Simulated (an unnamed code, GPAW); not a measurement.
# A C8 chain between two In chains: relaxation, then transmission at several levels

How well does a C8 chain between two In chains conduct once its atoms have relaxed, and how much do cheaper levels lose?

Method: unnamed-code plane waves; relaxation of the junction with the lead ends held, in the first sound run; inputs show where later runs differ, in GPAW 26.7.0 and the unnamed code.

Report form: the programs' logs are mostly left out.

**1. The starting structure**

The cell holds 20 atoms: 12 In and 8 C. Cell: a = 9.000 Å, b = 9.000 Å, c = 45.481 Å, α = 90.0°, β = 90.0°, γ = 90.0°. Regions: left lead, 6 atoms (6 In); channel, 8 atoms (8 C); right lead, 6 atoms (6 In). Vacuum lies along a and b. The structure is stacked along c, and the current runs across the ab planes.

**2. Relaxation**

Transmission follows bond lengths closely, so the atoms between the held lead ends are relaxed first, from a slightly shaken start that lets symmetry break.

Contents of input.yaml:

```yaml
crystal:
  lattice:
    - [9.0, 0.0, 0.0]
    - [0.0, 9.0, 0.0]
    - [0.0, 0.0, 45.4814]
  atoms:
    - { symbol: In, position: [0.5, 0.5, 0.0324308399] }
    - { symbol: In, position: [0.5, 0.5, 0.0972925196] }
    - { symbol: In, position: [0.5, 0.5, 0.1621541993] }
    - { symbol: In, position: [0.5, 0.5, 0.227015879] }
    - { symbol: In, position: [0.4988011051, 0.5040122503, 0.2927989473] }
    - { symbol: In, position: [0.5010574531, 0.5013804473, 0.3564163264] }
    - { symbol: C, position: [0.496952931, 0.4969987979, 0.4010594894] }
    - { symbol: C, position: [0.5030973494, 0.4998123603, 0.4288467016] }
    - { symbol: C, position: [0.4978667652, 0.4963739426, 0.4574318595] }
    - { symbol: C, position: [0.4971947694, 0.501997189, 0.4852808665] }
    - { symbol: C, position: [0.4984774279, 0.4992024053, 0.5137898116] }
    - { symbol: C, position: [0.5041022748, 0.4959452819, 0.5418032746] }
    - { symbol: C, position: [0.5071232505, 0.4914960325, 0.5703098676] }
    - { symbol: C, position: [0.4975876467, 0.5003885055, 0.5971507849] }
    - { symbol: In, position: [0.4992157351, 0.4999052411, 0.6433732397] }
    - { symbol: In, position: [0.4920387557, 0.5021547854, 0.709175752] }
    - { symbol: In, position: [0.5, 0.5, 0.772984121] }
    - { symbol: In, position: [0.5, 0.5, 0.8378458007] }
    - { symbol: In, position: [0.5, 0.5, 0.9027074804] }
    - { symbol: In, position: [0.5, 0.5, 0.9675691601] }
kpoints:
  mp_grid: { grid: [1, 1, 2] }
hamiltonian:
  xc: pbe
scf:
  occupations: { method: fermi_dirac, width: 0.1 }
relax:
  f_tol: 0.03
  max_steps: 80
  constraints: [{ sites: [0, 1, 2, 3, 16, 17, 18, 19] }]
```

Launch:

```bash
$ dft run input.yaml --threads 4 --pin off --max-ram 8192MiB --backend cpu --events-out ev --progress --plain --runs-dir out
```

It took 96 s on 4 threads of Intel Xeon 6975P-C (Granite Rapids), shared host; peak memory 4.8 GiB.

The steps of the relaxation:

| step | energy less that of the first step (eV) | largest force component (eV/Å) |
| --- | --- | --- |
| 1 | 0.0000 | 3.4760 |
| 2 | -0.1562 | 1.1143 |
| 3 | -0.2681 | 0.6097 |
| 4 | -0.4173 | 0.8513 |
| 5 | -0.6132 | 1.0368 |
| 6 | -0.8062 | 0.6942 |
| 7 | -0.9203 | 0.3301 |
| 8 | -0.9450 | 0.1534 |
| 9 | -0.9469 | 0.0144 |
| 10 | -0.9469 | 0.0137 |
| 11 | -0.9475 | 0.0203 |
| 12 | -0.9481 | 0.0160 |
| 13 | -0.9486 | 0.0167 |

The atoms that moved most (Å):

| atom | dx | dy | dz | length |
| --- | --- | --- | --- | --- |
| In5 | -1.014 | 0.325 | -0.060 | 1.067 |
| In16 | -0.912 | 0.376 | -0.036 | 0.987 |
| In15 | 0.360 | -0.182 | 0.089 | 0.413 |
| In6 | 0.335 | -0.168 | -0.085 | 0.385 |
| C13 | -0.235 | 0.116 | 0.058 | 0.269 |
| C12 | -0.207 | 0.073 | 0.013 | 0.219 |
| C14 | -0.185 | 0.051 | 0.087 | 0.211 |
| C8 | -0.189 | 0.034 | -0.016 | 0.193 |

The relaxed structure:

```cif
data_structure
_symmetry_space_group_name_H-M 'P 1'
_symmetry_Int_Tables_number 1
_cell_length_a 9.0000
_cell_length_b 9.0000
_cell_length_c 45.4814
_cell_angle_alpha 90.000
_cell_angle_beta 90.000
_cell_angle_gamma 90.000
_cell_volume 3683.99
loop_
_atom_site_label
_atom_site_type_symbol
_atom_site_fract_x
_atom_site_fract_y
_atom_site_fract_z
_atom_site_occupancy
In1 In 0.50000 0.50000 0.03243 1
In2 In 0.50000 0.50000 0.09729 1
In3 In 0.50000 0.50000 0.16215 1
In4 In 0.50000 0.50000 0.22702 1
In5 In 0.38610 0.54017 0.29149 1
In6 In 0.53833 0.48270 0.35454 1
C7 C 0.47885 0.50501 0.40102 1
C8 C 0.48206 0.50358 0.42850 1
C9 C 0.48179 0.50386 0.45801 1
C10 C 0.48167 0.50351 0.48539 1
C11 C 0.48159 0.50390 0.51470 1
C12 C 0.48115 0.50403 0.54208 1
C13 C 0.48098 0.50436 0.57159 1
C14 C 0.47707 0.50610 0.59907 1
In15 In 0.53923 0.47972 0.64532 1
In16 In 0.39072 0.54389 0.70839 1
In17 In 0.50000 0.50000 0.77298 1
In18 In 0.50000 0.50000 0.83785 1
In19 In 0.50000 0.50000 0.90271 1
In20 In 0.50000 0.50000 0.96757 1
```

Numbers from this step:

```
free energy         : -69158.9459 eV
smearing term TS    : 0.8030 eV
symmetry operations : 1
```

The relaxation lowered the energy of the cell by 0.949 eV.

**3. Plane-wave reference (PBE)**

A plane-wave run comes first: its basis does not favour the atoms, so it serves as the reference for the orbital bases.

This step: unnamed-code plane waves; Landauer transmission by layers, zero bias (unnamed code).

Contents of input.yaml:

```yaml
crystal:
  lattice:
    - [9.0, 0.0, 0.0]
    - [0.0, 9.0, 0.0]
    - [0.0, 0.0, 45.4814]
  atoms:
    - { symbol: In, position: [0.5, 0.5, 0.0324308399] }
    - { symbol: In, position: [0.5, 0.5, 0.0972925196] }
    - { symbol: In, position: [0.5, 0.5, 0.1621541993] }
    - { symbol: In, position: [0.5, 0.5, 0.227015879] }
    - { symbol: In, position: [0.3860980095, 0.540166813, 0.2914858315] }
    - { symbol: In, position: [0.5383327478, 0.4826958609, 0.3545402985] }
    - { symbol: C, position: [0.4788467626, 0.5050117732, 0.4010188556] }
    - { symbol: C, position: [0.482059322, 0.5035781911, 0.4285040046] }
    - { symbol: C, position: [0.4817878522, 0.5038575486, 0.4580130289] }
    - { symbol: C, position: [0.4816734276, 0.5035123763, 0.4853931078] }
    - { symbol: C, position: [0.4815919141, 0.5039048336, 0.5147022169] }
    - { symbol: C, position: [0.4811518786, 0.5040326377, 0.5420820731] }
    - { symbol: C, position: [0.4809772785, 0.5043584355, 0.5715863304] }
    - { symbol: C, position: [0.477070609, 0.5061023786, 0.5990727781] }
    - { symbol: In, position: [0.5392332685, 0.4797241743, 0.6453202881] }
    - { symbol: In, position: [0.3907152035, 0.54389225, 0.7083942571] }
    - { symbol: In, position: [0.5, 0.5, 0.772984121] }
    - { symbol: In, position: [0.5, 0.5, 0.8378458007] }
    - { symbol: In, position: [0.5, 0.5, 0.9027074804] }
    - { symbol: In, position: [0.5, 0.5, 0.9675691601] }
kpoints:
  mp_grid: { grid: [1, 1, 2] }
hamiltonian:
  xc: pbe
scf:
  occupations: { method: fermi_dirac, width: 0.1 }
output:
  transmission:
    leads: [[0, 1]]
    e_range: [-2, 2]
    de: 0.025
    kmesh: [1, 1]
    reduced_basis: true
  write_potential: true
  write_density: true
  volumetric_format: npy
  elf: true
```

The job ended after 92 s (4 threads; peak memory 4.9 GiB).

Numbers from this step:

| Quantity | Value |
| --- | --- |
| free energy | -69158.9456 eV |
| lead level | 0 eV from the Fermi level |
| transmission at the Fermi level (one spin) | 0.1322 |
| open channels of the lead at the Fermi level (one spin) | 3 |
| step of the potential along the lead | 29.7 meV |
| offset of the lead | 0 Å |
| filling of the lead less its bulk value, in size | 23.9 meV |
| conductance | 0.1317 G₀ |

One spin. Table of transmission, zone mean by energy, zero at the Fermi level:

energy (eV), transmission, zone mean and a bar:
```
   -2.000       0.37 ######
   -1.800       0.00 
   -1.600       0.00 
   -1.400       0.00 
   -1.200       0.00 
   -1.000       0.00 
   -0.800       0.00 
   -0.600       0.01 
   -0.400       0.01 
   -0.200       0.01 
    0.000       0.13 ##
    0.200       0.28 ####
    0.400       0.65 ##########
    0.600       1.25 ###################
    0.800       1.74 ##########################
    0.975       1.88 ############################
    1.000       1.88 ############################
    1.200       1.74 ##########################
    1.400       1.72 ##########################
    1.600       1.93 #############################
    1.675       1.99 ##############################
    1.800       1.84 ############################
    2.000       1.22 ##################
```

One spin. The open channels, zone mean by energy, zero at the Fermi level:

| energy (eV) | open channels, zone mean |
| --- | --- |
| -2.000 | 1 |
| -1.900 | 0 |
| -1.800 | 0 |
| -1.700 | 0 |
| -1.600 | 0 |
| -1.500 | 0 |
| -1.400 | 0 |
| -1.300 | 0 |
| -1.200 | 1 |
| -1.100 | 1 |
| -1.000 | 1 |
| -0.900 | 1 |
| -0.800 | 1 |
| -0.700 | 1 |
| -0.600 | 1 |
| -0.500 | 1 |
| -0.400 | 1 |
| -0.300 | 1 |
| -0.200 | 1 |
| -0.100 | 3 |
| 0.000 | 3 |
| 0.100 | 3 |
| 0.200 | 3 |
| 0.300 | 3 |
| 0.400 | 3 |
| 0.500 | 3 |
| 0.600 | 3 |
| 0.700 | 3 |
| 0.800 | 3 |
| 0.900 | 3 |
| 1.000 | 3 |
| 1.100 | 3 |
| 1.200 | 3 |
| 1.300 | 3 |
| 1.400 | 3 |
| 1.500 | 3 |
| 1.600 | 3 |
| 1.700 | 3 |
| 1.800 | 3 |
| 1.900 | 3 |
| 2.000 | 3 |

Crystal 0, spin -, k parallel (0, 0); distinct values, listed up to 1.5 1/Å. Im kz of the slowest decaying states against energy, zero at the Fermi level:

| energy (eV) | decay 1 (Å⁻¹) | decay 2 (Å⁻¹) | decay 3 (Å⁻¹) | decay 4 (Å⁻¹) |
| --- | --- | --- | --- | --- |
| -2.000 | 0.629 | 0.629 | 1.10 | 1.22 |
| -1.800 | 0.0357 | 0.595 | 0.596 | 1.08 |
| -1.600 | 0.0401 | 0.559 | 0.559 | 1.05 |
| -1.400 | 0.0320 | 0.520 | 0.520 | 1.03 |
| -1.200 | 0.477 | 0.477 | 0.999 | 1.13 |
| -1.000 | 0.429 | 0.429 | 0.971 | 1.11 |
| -0.800 | 0.374 | 0.374 | 0.943 | 1.08 |
| -0.600 | 0.309 | 0.309 | 0.914 | 1.06 |
| -0.400 | 0.224 | 0.224 | 0.884 | 1.03 |
| -0.200 | 0.0648 | 0.0666 | 0.853 | 1.01 |
| 0.000 | 0.821 | 0.979 | 1.10 | 1.10 |
| 0.200 | 0.788 | 0.951 | 1.08 | 1.08 |
| 0.400 | 0.753 | 0.923 | 1.05 | 1.05 |
| 0.600 | 0.717 | 0.894 | 1.03 | 1.03 |
| 0.800 | 0.678 | 0.863 | 1.01 | 1.01 |
| 1.000 | 0.637 | 0.832 | 0.981 | 0.981 |
| 1.200 | 0.594 | 0.799 | 0.956 | 0.956 |
| 1.400 | 0.547 | 0.765 | 0.930 | 0.930 |
| 1.600 | 0.495 | 0.730 | 0.902 | 0.903 |
| 1.800 | 0.438 | 0.692 | 0.872 | 0.875 |
| 2.000 | 0.372 | 0.653 | 0.840 | 0.847 |

Crystal 0, spin -, k parallel (0, 0). Re kz of states that move upwards against energy, zero at the Fermi level:

| energy (eV) | channel 1 (Å⁻¹) | channel 2 (Å⁻¹) | channel 3 (Å⁻¹) |
| --- | --- | --- | --- |
| -2.000 | 1.06 | - | - |
| -1.900 | - | - | - |
| -1.800 | - | - | - |
| -1.700 | - | - | - |
| -1.600 | - | - | - |
| -1.500 | - | - | - |
| -1.400 | - | - | - |
| -1.300 | - | - | - |
| -1.200 | -1.04 | - | - |
| -1.100 | -1.03 | - | - |
| -1.000 | -1.01 | - | - |
| -0.900 | -1.00 | - | - |
| -0.800 | -0.989 | - | - |
| -0.700 | -0.978 | - | - |
| -0.600 | -0.967 | - | - |
| -0.500 | -0.957 | - | - |
| -0.400 | -0.947 | - | - |
| -0.300 | -0.937 | - | - |
| -0.200 | -0.927 | - | - |
| -0.100 | -0.917 | 0.137 | 0.138 |
| 0.000 | -0.907 | 0.205 | 0.205 |
| 0.100 | -0.898 | 0.256 | 0.256 |
| 0.200 | -0.888 | 0.298 | 0.299 |
| 0.300 | -0.879 | 0.336 | 0.336 |
| 0.400 | -0.869 | 0.369 | 0.370 |
| 0.500 | -0.860 | 0.401 | 0.401 |
| 0.600 | -0.851 | 0.430 | 0.430 |
| 0.700 | -0.842 | 0.457 | 0.457 |
| 0.800 | -0.833 | 0.483 | 0.483 |
| 0.900 | -0.824 | 0.508 | 0.508 |
| 1.000 | -0.815 | 0.532 | 0.532 |
| 1.100 | -0.806 | 0.555 | 0.555 |
| 1.200 | -0.798 | 0.577 | 0.578 |
| 1.300 | -0.789 | 0.599 | 0.599 |
| 1.400 | -0.780 | 0.620 | 0.620 |
| 1.500 | -0.772 | 0.641 | 0.641 |
| 1.600 | -0.763 | 0.661 | 0.661 |
| 1.700 | -0.755 | 0.681 | 0.681 |
| 1.800 | -0.746 | 0.700 | 0.700 |
| 1.900 | -0.738 | 0.719 | 0.719 |
| 2.000 | -0.730 | 0.738 | 0.738 |

The electrostatic potential energy of an electron (with the applied field's), less the Fermi level, planar mean oscillates, so the rows of the table below give means over windows of 2 Å about each position, cut where the curve ends. Its first 14 maxima inside the range that stand out by 2 % of the span (Å: eV): 3.0: 3.27, 6.0: 3.28, 8.8: 3.22, 11.8: 3.09, 14.8: 3.16, 17.5: 3.63, 18.9: 3.92, 20.2: 4.01, 21.5: 4.08, 22.7: 4.09, 24.0: 4.08, 25.3: 4.01, 26.6: 3.92, 28.0: 3.63. Its first 14 minima: 1.4: 1.56, 4.4: 1.56, 7.4: 1.54, 10.4: 1.43, 13.2: 1.38, 16.1: 1.57, 18.2: 3.10, 19.5: 3.29, 20.8: 3.38, 22.0: 3.42, 23.5: 3.42, 24.7: 3.38, 26.0: 3.29, 27.3: 3.10.

Table of electrostatic potential energy of an electron (with the applied field's), less the Fermi level, planar mean by z; means over each step:

z (Å), electrostatic potential energy of an electron (with the applied field's), less the Fermi level, planar mean (eV) and a bar from the least value:
```
        0       2.84 ##############
        2       2.31 #####
        4       2.26 ####
        6       2.83 ##############
        8       2.36 ######
       10       2.10 ##
       12       2.61 ##########
       14       2.32 #####
       16       2.18 ###
       18       3.46 ########################
       20       3.61 ###########################
       22       3.79 ##############################
       24       3.66 ############################
       26       3.68 ############################
       28       3.11 ###################
       30       2.37 ######
       32       2.01 
       34       2.59 ##########
       36       2.46 ########
       38       2.14 ##
       40       2.70 ############
       42       2.62 ##########
       44       2.14 ##
```

The valence density, planar mean oscillates, so the rows of the table below give means over windows of 2.98 Å about each position, cut where the curve ends. Its first 14 maxima inside the range that stand out by 2 % of the span (Å: e/Å³): 1.4: 0.143, 4.4: 0.144, 7.4: 0.144, 10.4: 0.143, 13.2: 0.143, 16.1: 0.141, 19.0: 0.0428, 21.6: 0.0419, 23.9: 0.0419, 26.4: 0.0428, 29.4: 0.141, 32.3: 0.143, 35.1: 0.143, 38.1: 0.144. Its first 14 minima: 3.0: 0.0117, 5.8: 0.0119, 8.8: 0.0120, 11.8: 0.0117, 14.6: 0.0125, 17.2: 0.0176, 20.2: 0.0340, 22.7: 0.0345, 25.3: 0.0340, 28.3: 0.0179, 30.8: 0.0125, 33.7: 0.0116, 36.7: 0.0120, 39.7: 0.0119.

The valence density, planar mean by z; means over each step:

| z (Å) | valence density, planar mean (e/Å³) |
| --- | --- |
| 1.49 | 0.0539 |
| 4.47 | 0.0540 |
| 7.45 | 0.0541 |
| 10.43 | 0.0540 |
| 13.41 | 0.0540 |
| 16.39 | 0.0563 |
| 19.37 | 0.0384 |
| 22.35 | 0.0387 |
| 25.33 | 0.0389 |
| 28.31 | 0.0580 |
| 31.29 | 0.0563 |
| 34.27 | 0.0545 |
| 37.25 | 0.0544 |
| 40.23 | 0.0543 |
| 43.21 | 0.0543 |

Electrostatic potential energy in the ca plane at fractional y = 0.500, with atoms of In and C within 0.2 Å of it. With pseudopotentials it is smooth inside the atoms' cores, unlike the true potential.

Ten even steps from '0' (-47 eV) to '9' (2 eV), each cell a mean:
```
99999999999999999999999999999999999999999999
99999999999999999999999999999999999999999999
99999999999999999999999999999999999999999999
99999999999999999999999999999999999999999999
99999999999999999999999999999999999999999999
99999999999999999999999999999999999999999999
99999999999999999999999999999999999999999999
99999999999999999999999888899999999999999999
99999999999999999999998754578999999999988888
99999999999999999999998510148999999999875447
75576467557756765776687300027999989999851013
40021013002201410230157400037898777899730002
30011002001100300110048632258887434688840002
63255246325523642552379876688985101478863225
88888888888888888888899988899974000378987678
99999999999999999999999999999985212589998889
99999999999999999999999999999987645789999999
99999999999999999999999999999998888899999999
99999999999999999999999999999999999999999999
99999999999999999999999999999999999999999999
99999999999999999999999999999999999999999999
99999999999999999999999999999999999999999999
99999999999999999999999999999999999999999999
99999999999999999999999999999999999999999999
```
Columns run along c (16.0 Å, from fractional 0.45 to 0.80 of the cell; values clipped at the 3rd and 97th percentile), rows up along a (9.0 Å). Atoms in or near the plane, at fractional coordinates: C at (0.46, 0.48), C at (0.49, 0.48), C at (0.51, 0.48), C at (0.54, 0.48), C at (0.57, 0.48), C at (0.60, 0.48), In at (0.65, 0.54), In at (0.77, 0.50).

ELF in the ca plane at fractional y = 0.500, with atoms of In and C within 0.2 Å of it. It is the smooth field of the valence electrons, not physical close to the nuclei.

Values, 13 rows by 16 columns, each cell a mean:
```
0.00 0.00 0.00 0.00 0.00 0.00 0.01 0.01 0.00 0.00 0.00 0.00 0.00 0.00 0.00 0.00
0.02 0.02 0.01 0.00 0.00 0.12 0.34 0.19 0.02 0.00 0.00 0.00 0.00 0.00 0.00 0.00
0.09 0.11 0.07 0.01 0.02 0.45 0.70 0.41 0.05 0.01 0.00 0.00 0.00 0.00 0.00 0.00
0.26 0.33 0.26 0.06 0.05 0.63 0.68 0.42 0.10 0.07 0.04 0.03 0.06 0.02 0.05 0.05
0.35 0.34 0.43 0.15 0.08 0.62 0.40 0.28 0.25 0.37 0.31 0.26 0.39 0.24 0.34 0.33
0.28 0.21 0.42 0.27 0.16 0.49 0.21 0.13 0.55 0.70 0.67 0.65 0.75 0.66 0.69 0.69
0.21 0.07 0.39 0.30 0.25 0.38 0.23 0.16 0.69 0.54 0.46 0.52 0.63 0.63 0.46 0.46
0.29 0.26 0.39 0.24 0.16 0.35 0.30 0.22 0.77 0.71 0.66 0.67 0.76 0.69 0.68 0.68
0.28 0.29 0.35 0.28 0.23 0.41 0.24 0.11 0.52 0.52 0.38 0.34 0.48 0.32 0.42 0.42
0.14 0.14 0.22 0.38 0.40 0.53 0.15 0.02 0.15 0.17 0.06 0.05 0.09 0.04 0.08 0.07
0.05 0.03 0.10 0.40 0.56 0.47 0.10 0.01 0.02 0.03 0.01 0.00 0.01 0.00 0.01 0.01
0.01 0.01 0.02 0.17 0.32 0.21 0.03 0.00 0.00 0.00 0.00 0.00 0.00 0.00 0.00 0.00
0.00 0.00 0.00 0.02 0.05 0.02 0.00 0.00 0.00 0.00 0.00 0.00 0.00 0.00 0.00 0.00
```
Columns run along c (16.0 Å, from fractional 0.20 to 0.55 of the cell), rows up along a (9.0 Å). Atoms in or near the plane, at fractional coordinates: In at (0.23, 0.50), In at (0.35, 0.54), C at (0.40, 0.48), C at (0.43, 0.48), C at (0.46, 0.48), C at (0.49, 0.48), C at (0.51, 0.48), C at (0.54, 0.48).

Valence density in the ca plane at fractional y = 0.500, with atoms of In and C within 0.2 Å of it. It is the smooth field of the valence electrons, not physical close to the nuclei.

Ten steps, logarithmic in the rise over the least value, from '0' (0 e/Å³) to '9' (10 e/Å³), each cell a mean:
```
00000000000000000000000000000000000000000000
00000000000000000000000000000000000000000000
00000000000000000000000000000000000000000000
00000000000000000000000000000000000000000000
00000000000000000000000000000000000000000000
00000000000000000000000000000000000000000000
00000000000000000000000000000000000000000000
00000000000000000000000112211000000000000000
00111100011110001111111244432100000000012221
22222222222222222222222478753110000001124543
44444444444444444444433589963211111111247875
66666666666666666666554589863211222212358996
66666666666666666666653457642223455322358986
55555555555555555555543233321124787532235764
33333333333333333333321111111125788532123332
11111111111111111111110000000124676421111111
00000000000000000000000000000012444211000000
00000000000000000000000000000011222100000000
00000000000000000000000000000000010000000000
00000000000000000000000000000000000000000000
00000000000000000000000000000000000000000000
00000000000000000000000000000000000000000000
00000000000000000000000000000000000000000000
00000000000000000000000000000000000000000000
```
Columns run along c (16.0 Å, from fractional 0.45 to 0.80 of the cell), rows up along a (9.0 Å). Atoms in or near the plane, at fractional coordinates: C at (0.46, 0.48), C at (0.49, 0.48), C at (0.51, 0.48), C at (0.54, 0.48), C at (0.57, 0.48), C at (0.60, 0.48), In at (0.65, 0.54), In at (0.77, 0.50).

The largest of the program's own error estimates on the conductance is 29 %. T at the Fermi level is 0.132; the potential still steps by 29.7 meV from one lead period to the next, more than the program accepts for a lead, so the cell is too short for a firm reference, and the program's own error estimates apply.

(Part 1 of 3 ends here.)

[Logs are printed without paths, hosts, clocks, repeated set-up lines and the standing remarks that a program may print on its own settings, such as how far it seeks lower states.]

[Hosts, paths, dates, database ids (printed as entryN), source tags and the programs' standing remarks are cut or masked in the printed files.]
